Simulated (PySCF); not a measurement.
Gas-phase reaction: 4 AlCl₂OH ⇌ 2 AlCl₃ + O₂ + 2 AlOH + 2 HCl

Energies from PySCF (xtb for GFN2), thermal terms from the rigid-rotor harmonic-oscillator model, ideal gas at 1 bar. S°(298 K) at PBE0/def2-TZVP differs from the NASA 1993 table for AlOH (+24 J/mol/K); whether the harmonic model or the table's entry is off was not settled. † marks an energy on the PBE0/def2-TZVP geometry and frequencies; other levels use their own. MP2 and CCSD(T) freeze the core. Open shells (unrestricted): O₂ (multiplicity 3); the rest are closed-shell singlets. GFN2 has no spin-polarisation term. B3LYP is the form with VWN-RPA correlation. AlCl₂OH: computed as isolated molecules; such fragments, hydroxides, amides, oligomers or adducts are transient or little studied in the gas. MP2 isn't extrapolated to the basis-set limit; its ΔH°(298 K) is 1146.1 kJ in def2-SVP and 1221.0 kJ in def2-TZVPP. CCSD(T) isn't extrapolated to the basis-set limit; its ΔH°(298 K) is 1076.8 kJ in def2-SVP and 1153.7 kJ in def2-TZVPP. The harmonic model lacks anharmonicity and excited electronic states, which grow with temperature; levels with a mode under 35 cm⁻¹ are left out. Soft modes under 120 cm⁻¹ make the harmonic entropy rough for AlOH. Warning, point group unlike the PBE0 one: AlCl₂OH (GFN2-xTB).

ΔH° and ΔS° at 298 K: B3LYP/def2-TZVP† 1095 kJ, 394 J/K; CCSD(T)/def2-SVP† 1077 kJ, 394 J/K; CCSD(T)/def2-TZVPP† 1154 kJ, 394 J/K; GFN2-xTB 1543 kJ, 347 J/K; HF/def2-TZVP† 1091 kJ, 394 J/K; MP2/def2-SVP† 1146 kJ, 394 J/K.

### Question
With the heat capacities included, give log10 K (1 bar) at 1000, 1400, 1800, 2000, 2500 K from B3LYP/def2-TZVP†, CCSD(T)/def2-SVP†, CCSD(T)/def2-TZVPP†, GFN2-xTB, HF/def2-TZVP†, MP2/def2-SVP†.

### Answer
```csv
T (K),B3LYP/def2-TZVP†,CCSD(T)/def2-SVP†,CCSD(T)/def2-TZVPP†,GFN2-xTB,HF/def2-TZVP†,MP2/def2-SVP†
1000,-36.8,-35.9,-39.9,-63.1,-36.6,-39.5
1400,-20.7,-20.0,-22.9,-40.4,-20.6,-22.6
1800,-11.8,-11.3,-13.6,-27.9,-11.7,-13.3
2000,-8.8,-8.3,-10.3,-23.5,-8.7,-10.1
2500,-3.3,-2.9,-4.5,-15.7,-3.2,-4.3
```
